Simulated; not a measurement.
**Ga2O2 monolayer in a perpendicular field**

Wanted: the out-of-plane response of the Ga2O2 monolayer. A positive field points along +c.

Program: an electronic-structure code. Level of theory: plane-wave DFT, PBE-D3(BJ), built-in PAW (set soft_1); PAW set soft_1. Results are calculated unless marked as measured.

### Step 1. Set-up

The cell holds 4 atoms: 2 O and 2 Ga. Its edges and angles: a = 2.980 Å, b = 2.980 Å, c = 39.200 Å, α = 90.0°, β = 90.0°, γ = 120.0°. Vacuum lies along c.

### Step 2. Relaxation

The starting cell is a guess, so the in-plane lattice and the atoms are relaxed first, with the slab cut off from its images along the normal.

input.yaml reads:

```yaml
crystal:
  lattice:
    - [2.9796, 0.0, 0.0]
    - [-1.4898, 2.5804092931, 0.0]
    - [0.0, 0.0, 39.1998328572]
  atoms:
    - { symbol: O, position: [0.3333333333, 0.6666666667, 0.4477059906] }
    - { symbol: Ga, position: [0.0, 0.0, 0.4688774183] }
    - { symbol: Ga, position: [0.0, 0.0, 0.5311225817] }
    - { symbol: O, position: [0.3333333333, 0.6666666667, 0.5522940094] }
  periodic: [true, true, false]
kpoints:
  mp_grid: { grid: [12, 12, 1] }
hamiltonian:
  xc: pbe
  dispersion: d3bj
  pseudopotentials: { kind: paw, paw: { folder: soft_1 } }
scf:
  occupations: { method: fermi_dirac, width: 0.05 }
  convergence: { dr2_threshold: 1.0e-09 }
relax:
  f_tol: 0.004
  max_steps: 90
  cell: {}
output:
  write_potential: true
  write_density: true
  volumetric_format: npy
```

Started as:

```sh
> dft run input.yaml --threads 2 --pin off --max-ram 3072MiB --backend cpu --events-out ev --progress --plain --runs-dir out
```

Numbers of over 12 decimals in the logs are rounded to 6 here.

What it wrote:

```text
Warning: relax.cell: scf.convergence.dr2_threshold = 1e-9 eV is looser than the 2.01201893027e-10 eV advised for a relaxation that steers and ends on the stress (1e-10 eV for each atom of the cell: 4, times the square of relax.cell.stress_2d_tol = 0.05 N/m over 14.1 Å (the atoms' height at the walk's start and 5 Å past either face), 3.546e-2 GPa, over a crystal's default 0.05). What an SCF threshold leaves in a stress goes as its square root, and in the free energy as the threshold itself, and one threshold admits the most on a small cell: [figures from the program's tests cut] Set scf.convergence.dr2_threshold to 2.01201893027e-10 eV or tighter. [rest of the remark cut]
Engine: dft, aarch64-unknown-linux-gnu
Pseudopotentials: kind: paw
Pseudopotential: O, paw, valence charge 6, recommended cutoff 420 eV (normal), soft_1/O.paw
Pseudopotential: Ga, paw, valence charge 13, recommended cutoff 420 eV (normal), soft_1/Ga.paw
Functional definition: PBE
  parameter kappa = 0.804
  parameter beta = 0.066725
  exchange = pbe_x(kappa = kappa, mu = beta*pi^2/3)
  correlation = pbe_c(beta = beta)
Crystal: 4 atoms, lattice volume = 301.391 Å³
Basis set: ecut = 420 eV, 5735 PW (Γ), exchange–correlation on 40×40×540 points (8 copies of the dense FFT grid, shifted against one another)
Bands: 23, of which v1, the nominal top of the filled ones, is band 19 counted from 1 (18 counted from 0)
Symmetry: 12 space group operations
Space group: P-6m2 (ITA 187), of the structure as read, at distance tolerance 6.7e-5 Å
k-points: 19 of 144 (time reversal used)
Non-local potential: O, projectors of the file, l = 0: 2, l = 1: 2, l = 2: 1
Non-local potential: Ga, projectors of the file, l = 0: 2, l = 1: 2, l = 2: 3, l = 3: 1
PAW form: soft (Blöchl's): semilocal exchange-correlation on the pseudo side does not see the compensation charge
PAW one-centre angular grid: O, 110 points (default); XC on 64 Gauss nodes
PAW one-centre angular grid: Ga, 590 points (default); XC on 64 Gauss nodes
Initial density: superposition of atomic densities (neutral atoms: chi_scale 0, normalization atom)
Initial wavefunctions: pseudopotential atomic-orbital guess
Functional: x = pbe(κ = 0.804, μ = 0.219515), c = pbe(β = 0.066725)
SCF iter   1: F=—  HF=-8705.035722 eV  |F-HF|=—  |Δ(HF+E_count)|=         —  Δρ=6.21e-2  dr2=1.21e1  ethr=3.10e-3  ⟨swp⟩=11.0  Hψ=2805  notcnv=0
preconditioner: auto → Resta (q_TF=auto, 1.932 Å⁻¹)  ε∞=1.7  [insulator: Δε(μ)=1.688 eV  Ē_g=16.350 eV  σ=0.050 eV  W_gap=1.00  n_scr=24 (ndim 8)  ℏωp=13.2 eV  f_vac=0.806  D(μ)=0.00/eV (n_scr^D=0)  ε∞_Penn≈1.7  vacuum switching on, ρ_ref=1.9e-2 e/Å³]
SCF iter   2: F=—  HF=-8703.145529 eV  |F-HF|=—  |Δ(HF+E_count)|=    1.89e0  Δρ=4.48e-2  dr2=5.33e0  ethr=3.10e-3  ⟨swp⟩=5.2  Hψ=1395  notcnv=0
SCF iter   3: F=—  HF=-8702.137460 eV  |F-HF|=—  |Δ(HF+E_count)|=    1.01e0  Δρ=1.21e-2  dr2=2.65e-1  ethr=3.10e-3  ⟨swp⟩=4.1  Hψ=1275  notcnv=0
SCF iter   4: F=—  HF=-8702.119351 eV  |F-HF|=—  |Δ(HF+E_count)|=   1.81e-2  Δρ=3.15e-3  dr2=3.27e-2  ethr=6.96e-4  ⟨swp⟩=3.5  Hψ=1084  notcnv=0
SCF iter   5: F=—  HF=-8702.115146 eV  |F-HF|=—  |Δ(HF+E_count)|=   4.21e-3  Δρ=6.71e-4  dr2=2.82e-3  ethr=8.61e-5  ⟨swp⟩=3.7  Hψ=979  notcnv=0
SCF iter   6: F=—  HF=-8702.114420 eV  |F-HF|=—  |Δ(HF+E_count)|=   7.26e-4  Δρ=2.31e-4  dr2=9.94e-5  ethr=7.43e-6  ⟨swp⟩=3.5  Hψ=1004  notcnv=0
SCF iter   7: F=—  HF=-8702.114357 eV  |F-HF|=—  |Δ(HF+E_count)|=   6.29e-5  Δρ=1.21e-4  dr2=8.52e-5  ethr=2.61e-7  ⟨swp⟩=3.2  Hψ=1049  notcnv=0
SCF iter   8: F=—  HF=-8702.114314 eV  |F-HF|=—  |Δ(HF+E_count)|=   4.27e-5  Δρ=2.39e-5  dr2=1.71e-6  ethr=2.24e-7  ⟨swp⟩=2.4  Hψ=623  notcnv=0
SCF iter   9: F=—  HF=-8702.114331 eV  |F-HF|=—  |Δ(HF+E_count)|=   1.67e-5  Δρ=1.88e-5  dr2=1.14e-6  ethr=4.51e-9  ⟨swp⟩=3.1  Hψ=965  notcnv=0
SCF iter  10: F=—  HF=-8702.114331 eV  |F-HF|=—  |Δ(HF+E_count)|=   3.27e-7  Δρ=6.00e-6  dr2=1.20e-7  ethr=3.01e-9  ⟨swp⟩=2.8  Hψ=915  notcnv=0
SCF iter  11: F=—  HF=-8702.114331 eV  |F-HF|=—  |Δ(HF+E_count)|=   3.69e-8  Δρ=1.16e-6  dr2=3.80e-9  ethr=3.15e-10  ⟨swp⟩=3.1  Hψ=967  notcnv=0
SCF iter  12: F=-8702.114331 eV  HF=-8702.114331 eV  |F-HF|=1.00e-10  |Δ(HF+E_count)|=   1.64e-9  Δρ=1.82e-7  dr2=8.09e-11  ethr=2.63e-12  ⟨swp⟩=11.6  Hψ=3686  notcnv=0
SCF 1 converged in 12 iterations: F = -8702.114331 eV  dr2 = 8.09e-11
  greatest PAW one-centre occupation: 0.996 electrons in one spin orbital (limit 2), on the Ga atom at site 2 (counted from 0), in its partial waves of l = 2
relax step   1: F+E_penalty+E_count = -8702.11433072 eV  Δ(F+E_penalty+E_count) = +0.000e0 eV  max|allowed force component| = 7.348e-1 eV/Å  Δτ_max = 0.0000 Å  P = +5.963 N/m  Ω = 301.391 Å³  fix = [c, alpha, beta]  reactions: c +0.000 N/m  (12 SCF iters, accepted)
Crystal: 4 atoms, lattice volume = 317.571 Å³
Basis set: ecut = 420 eV, 6167 PW (Γ), exchange–correlation on 40×40×540 points (8 copies of the dense FFT grid, shifted against one another)
Initial density: handed on by an earlier stage of this run
Initial wavefunctions: those handed on with the density
iter 1 solved again at ethr=1.65e-4 eV; its pass at ethr=3.10e-3 eV (dr2=6.28e-2 eV) is discarded
SCF iter   1: F=—  HF=-8702.259435 eV  |F-HF|=—  |Δ(HF+E_count)|=         —  Δρ=3.68e-3  dr2=6.21e-2  ethr=1.65e-4  ⟨swp⟩=2.5  Hψ=3286  notcnv=0
preconditioner: auto → Resta (q_TF=auto, 1.915 Å⁻¹)  ε∞=1.6  [insulator: Δε(μ)=1.878 eV  Ē_g=16.291 eV  σ=0.050 eV  W_gap=1.00  n_scr=22 (ndim 8)  ℏωp=12.8 eV  f_vac=0.820  D(μ)=0.00/eV (n_scr^D=0)  ε∞_Penn≈1.6  vacuum switching on, ρ_ref=1.9e-2 e/Å³]
SCF iter   2: F=—  HF=-8702.242862 eV  |F-HF|=—  |Δ(HF+E_count)|=   1.66e-2  Δρ=2.32e-3  dr2=8.19e-3  ethr=1.63e-4  ⟨swp⟩=3.2  Hψ=710  notcnv=0
SCF iter   3: F=—  HF=-8702.241547 eV  |F-HF|=—  |Δ(HF+E_count)|=   1.31e-3  Δρ=1.03e-3  dr2=2.64e-3  ethr=2.16e-5  ⟨swp⟩=2.8  Hψ=1008  notcnv=0
SCF iter   4: F=—  HF=-8702.241048 eV  |F-HF|=—  |Δ(HF+E_count)|=   4.99e-4  Δρ=3.45e-4  dr2=1.31e-4  ethr=6.95e-6  ⟨swp⟩=2.7  Hψ=660  notcnv=0
SCF iter   5: F=—  HF=-8702.241057 eV  |F-HF|=—  |Δ(HF+E_count)|=   9.04e-6  Δρ=4.45e-5  dr2=5.55e-6  ethr=3.46e-7  ⟨swp⟩=3.0  Hψ=953  notcnv=0
SCF iter   6: F=—  HF=-8702.241095 eV  |F-HF|=—  |Δ(HF+E_count)|=   3.73e-5  Δρ=1.33e-5  dr2=5.07e-7  ethr=1.46e-8  ⟨swp⟩=3.3  Hψ=1019  notcnv=0
SCF iter   7: F=—  HF=-8702.241107 eV  |F-HF|=—  |Δ(HF+E_count)|=   1.22e-5  Δρ=6.16e-6  dr2=1.08e-7  ethr=1.33e-9  ⟨swp⟩=3.2  Hψ=968  notcnv=0
SCF iter   8: F=—  HF=-8702.241107 eV  |F-HF|=—  |Δ(HF+E_count)|=   3.02e-8  Δρ=1.05e-6  dr2=2.38e-9  ethr=2.85e-10  ⟨swp⟩=2.8  Hψ=883  notcnv=0
[...]
SCF iter   6: F=—  HF=-8702.245140 eV  |F-HF|=—  |Δ(HF+E_count)|=   1.81e-7  Δρ=4.41e-6  dr2=5.14e-8  ethr=8.69e-10  ⟨swp⟩=2.7  Hψ=856  notcnv=0
SCF iter   7: F=-8702.245140 eV  HF=-8702.245140 eV  |F-HF|=7.48e-10  |Δ(HF+E_count)|=   6.81e-9  Δρ=4.41e-7  dr2=3.83e-10  ethr=2.63e-12  ⟨swp⟩=10.4  Hψ=4240  notcnv=0
SCF 3 converged in 7 iterations: F = -8702.245140 eV  dr2 = 3.83e-10
  greatest PAW one-centre occupation: 0.996 electrons in one spin orbital (limit 2), on the Ga atom at site 1 (counted from 0), in its partial waves of l = 2
relax step   3: F+E_penalty+E_count = -8702.24514013 eV  Δ(F+E_penalty+E_count) = -4.033e-3 eV  max|allowed force component| = 1.493e-2 eV/Å  Δτ_max = 0.0055 Å  P = +0.166 N/m  Ω = 321.502 Å³  energy of the carried Pulay correction = -6.606e-3 eV  fix = [c, alpha, beta]  reactions: c +0.000 N/m  (7 SCF iters, accepted)
[...]
relax step   4: F+E_penalty+E_count = -8702.24505994 eV  Δ(F+E_penalty+E_count) = +8.019e-5 eV  max|allowed force component| = 9.143e-4 eV/Å  Δτ_max = 0.0010 Å  P = +0.001 N/m  Ω = 321.934 Å³  energy of the carried Pulay correction = -6.743e-3 eV  fix = [c, alpha, beta]  reactions: c +0.000 N/m  (6 SCF iters, accepted)
[...]
relax step   5: F+E_penalty+E_count = -8702.25530492 eV  Δ(F+E_penalty+E_count) = -1.024e-2 eV  max|allowed force component| = 8.023e-4 eV/Å  Δτ_max = 0.0000 Å  P = +0.239 N/m  Ω = 321.934 Å³  fix = [c, alpha, beta]  reactions: c +0.000 N/m  stress off target by 2.39e-1 N/m on what of the cell is left free  SCF on the basis re-selected at this cell (its energy is not comparable with the rows above)  (7 SCF iters)
[...]
relax step   6: F+E_penalty+E_count = -8702.25520786 eV  Δ(F+E_penalty+E_count) = +9.706e-5 eV  max|allowed force component| = 1.096e-3 eV/Å  Δτ_max = 0.0018 Å  P = +0.012 N/m  Ω = 322.687 Å³  energy of the carried Pulay correction = -2.443e-4 eV  fix = [c, alpha, beta]  reactions: c +0.000 N/m  (6 SCF iters, accepted)
iter 1 solved again at ethr=1.10e-7 eV; its pass at ethr=3.10e-3 eV (dr2=4.19e-5 eV) is discarded
SCF iter   1: F=—  HF=-8702.254221 eV  |F-HF|=—  |Δ(HF+E_count)|=         —  Δρ=4.84e-5  dr2=1.67e-7  ethr=1.10e-7  ⟨swp⟩=5.4  Hψ=4624  notcnv=0
preconditioner: auto → Resta (q_TF=auto, 1.910 Å⁻¹)  ε∞=1.6  [insulator: Δε(μ)=1.699 eV  Ē_g=16.190 eV  σ=0.050 eV  W_gap=1.00  n_scr=22 (ndim 8)  ℏωp=12.7 eV  f_vac=0.819  D(μ)=0.00/eV (n_scr^D=0)  ε∞_Penn≈1.6  vacuum switching on, ρ_ref=1.9e-2 e/Å³]
SCF iter   2: F=—  HF=-8702.254983 eV  |F-HF|=—  |Δ(HF+E_count)|=   7.62e-4  Δρ=2.43e-5  dr2=4.82e-8  ethr=4.39e-10  ⟨swp⟩=3.8  Hψ=1205  notcnv=0
SCF iter   3: F=—  HF=-8702.255420 eV  |F-HF|=—  |Δ(HF+E_count)|=   4.37e-4  Δρ=3.73e-6  dr2=1.19e-8  ethr=1.27e-10  ⟨swp⟩=3.4  Hψ=936  notcnv=0
SCF iter   4: F=—  HF=-8702.255449 eV  |F-HF|=—  |Δ(HF+E_count)|=   2.93e-5  Δρ=6.12e-7  dr2=1.04e-9  ethr=2.63e-12  ⟨swp⟩=15.4  Hψ=4602  notcnv=0
iter 5 met the thresholds in force, and the SCF goes on: an eigenvalue changes by 2.74 meV, over its tolerance of 1.11 meV (output.eigenvalues, Limitations)
SCF iter   5: F=-8702.255449 eV  HF=-8702.255449 eV  |F-HF|=1.27e-7  |Δ(HF+E_count)|=   6.14e-8  Δρ=1.99e-7  dr2=1.95e-10  ethr=2.63e-12  ⟨swp⟩=9.5  Hψ=2823  notcnv=0
iter 6 met the thresholds in force, and the SCF goes on: an eigenvalue changes by 2.67 meV, over its tolerance of 1.02 meV (output.eigenvalues, Limitations)
SCF iter   6: F=-8702.255449 eV  HF=-8702.255449 eV  |F-HF|=6.30e-8  |Δ(HF+E_count)|=   6.37e-8  Δρ=6.88e-8  dr2=1.24e-11  ethr=1.00e-12  ⟨swp⟩=7.5  Hψ=2949  notcnv=0
Mixer restart at iter 6: flushing history
SCF iter   7: F=-8702.255449 eV  HF=-8702.255449 eV  |F-HF|=1.00e-10  |Δ(HF+E_count)|=   6.29e-8  Δρ=5.50e-8  dr2=1.90e-11  ethr=1.00e-12  ⟨swp⟩=7.7  Hψ=2793  notcnv=0
SCF 7 converged in 7 iterations: F = -8702.255449 eV  dr2 = 1.90e-11
relax step   7: F+E_penalty+E_count = -8702.25544925 eV  Δ(F+E_penalty+E_count) = -2.414e-4 eV  max|allowed force component| = 1.081e-3 eV/Å  Δτ_max = 0.0000 Å  P = +0.013 N/m  Ω = 322.687 Å³  fix = [c, alpha, beta]  reactions: c +0.000 N/m  stress off target by 1.30e-2 N/m on what of the cell is left free  SCF on the basis re-selected at this cell (its energy is not comparable with the rows above)  (7 SCF iters)
basis re-selected at this cell: Δ(F+E_penalty+E_count) = -2.414e-4 eV, ΔP = +0.001 N/m vs the last step (what re-selecting the basis moved, of the pressure what is left beyond the Pulay correction that the steps carried, after the strain that the cell walked since its last selection, with what the two solves' SCF thresholds leave and, on support functions, any second-order correction that the steps lacked; it is no m [...]
WARN: The output density's exchange-correlation potential varies sharply where the density is thin. Do not read a vacuum level from v_tot or v_xc, or from such a field of the output density. On a cell that repeats whose density bears no net charge and no dipole along the vacuum's axis use v_es (v_loc + v_h of the components); under efield.dipole_correction with no amplitude use v_es + v_field, which holds any externa [...]
SCF converged after 7 iterations
an eigenvalue changed by more than its tolerance at an iteration that met the thresholds in force, so the SCF went on 2 times, its first undamped step at iteration 6: the last check found none over its tolerance
Free energy (F): -8702.255449 eV
Harris-Foulkes:  -8702.255449 eV  (|F-HF|=1.00e-10)
Internal energy: -8702.255449 eV  (E = F + TS)
E sigma→0 (E₀):  -8702.255449 eV
Fermi energy:    -6.050854 eV
--- Per-component energies (eV) ---
  E_band       = -652.231963
  E_kinetic    = 559.038109
  E_local      = -130143.165422  (includes V_loc(G=0)·N_el)
  E_nonlocal   = -76.727306
  E_hartree    = 65106.766780
  E_xc         = -267.953316
  E_vxc        = -292.421243  (∫ρ·V_xc dr)
  E_paw        = -4315.240042  (= ΣΔE_a)
  E_vpaw       = -912.491529  (= ΣTr[D̂ρ^β])
  E_aug_tail   = 0.001111  (compensation charges beyond the density's cutoff)
  E_ewald      = 60435.571783
  E_disp       = -0.547146  (pairwise vdW)
  E_smearing   = -0.000000  (= −TS)
  E_closure    = 0.000000  (closes the sum)
  Σ components = -8702.255449   (vs F -8702.255449, Δ=0.00e0)
--- Forces (eV/Å), atoms counted from 1 ---
  atom   1  O      0.00000000    -0.00000000    -0.00078444
  atom   2  Ga     0.00000000     0.00000000     0.00108054
  atom   3  Ga    -0.00000000     0.00000000    -0.00108054
  atom   4  O      0.00000000    -0.00000000     0.00078444
  max |Σ_I F_I| component: 4.63e-17 eV/Å
--- 2D stress c σ (N/m, compression-positive) ---
        0.013042      -0.000000       0.000000
       -0.000000       0.013042       0.000000
        0.000000       0.000000       0.000000
  P = ½ c Tr σ = 0.0130 N/m
--- Band table (eV; the first three rows and the last of 19) ---
  k-point 0: bands = [... 15 lower, -8.9330, -8.8947, -8.8947, -7.5645, -5.2926, -2.3709, -0.3003, -0.1730]
  k-point 1: bands = [... 15 lower, -9.2494, -9.0118, -8.9673, -7.4263, -4.8949, -2.0959, -0.1753, -0.0216]
  k-point 2: bands = [... 15 lower, -9.6946, -9.2226, -9.1614, -7.2223, -4.0444, -1.4846, 0.1850, 0.4309]
  k-point 18: bands = [... 15 lower, -11.5807, -9.4942, -9.0496, -6.9914, -3.2488, -1.2833, -0.2643, 0.9727]
  the weakly bound empty levels are not read free of the cell's end (no_gap_told)
--- Relaxed structure (5 steps of the walk, 5 accepted, 2 SCFs on fresh bases) ---
  F+E_penalty+E_count = -8702.25544925 eV   max|allowed force component| = 1.081e-3 eV/Å   (the final SCF, on the basis selected at the relaxed cell)
  cell:  # Å, volume = 322.6870 Å³
    - [3.083070, 0, 0.0]
    - [-1.541535, 2.670017, 0.0]
    - [0.0, 0.0, 39.1998328572]
  atoms:
    - { symbol: O, position: [0.333333, 0.666667, 0.449353] }
    - { symbol: Ga, position: [0.0, -3.700743415524894e-17, 0.468214] }
    - { symbol: Ga, position: [0.0, -3.700743415524894e-17, 0.531786] }
    - { symbol: O, position: [0.333333, 0.666667, 0.550647] }
```

It took 61 s on 2 threads of Arm Neoverse V1, shared host; peak memory 0.54 GiB.

Relaxation path:

```tsv
step	energy less that of the first step (eV)	largest force component (eV/Å)	volume (Å³)
1	0.0000	0.7348	301.39
2	-0.1268	0.0455	317.57
3	-0.1308	0.0149	321.50
4	-0.1307	0.0009	321.93
5*	-0.1410	0.0008	321.93
6	-0.1409	0.0011	322.69
7*	-0.1411	0.0011	322.69
```

Relaxation steps marked * repeat the geometry before them on a plane-wave basis chosen anew for their cell, so energy and pressure can jump there.

Forces are held to the 12 operations that the run works with; a distortion that breaks them can't arise in this run.

```tsv
cell as run	before	after	change
a (Å)	2.980	3.083	+3.5 %
b (Å)	2.980	3.083	+3.5 %
```

The atoms that moved most (Å, along periodic axes as changes of fractional coordinates times the final cell, across vacuum about the mean position):

```tsv
atom	dx	dy	dz	length
O4	0.000	0.000	-0.065	0.065
O1	0.000	0.000	0.065	0.065
Ga3	0.000	0.000	0.026	0.026
Ga2	0.000	0.000	-0.026	0.026
```

The relaxed structure:

```xyz
4
Lattice="3.0831 0.0000 0.0000 -1.5415 2.6700 0.0000 0.0000 0.0000 39.1998" Properties=species:S:1:pos:R:3
O     0.0000    1.7800   17.6146
Ga    0.0000    0.0000   18.3539
Ga    0.0000    0.0000   20.8459
O     0.0000    1.7800   21.5853
```

The lattice constant a goes from 2.980 to 3.083 Å.

(Continued in part 2 of 2.)

[Logs are printed without paths, hosts, clocks, repeated set-up lines and the standing remarks that a program may print on its own settings, such as how far it seeks lower states.]

[Hosts, paths, dates, database ids (printed as entryN), source tags and the programs' standing remarks are cut or masked in the printed files.]

[Maps of the electrostatic potential energy from the program leave out the sawtooth potential of an applied field or a dipole correction, so their vacuum need not be flat; planar profiles and work functions include it.]
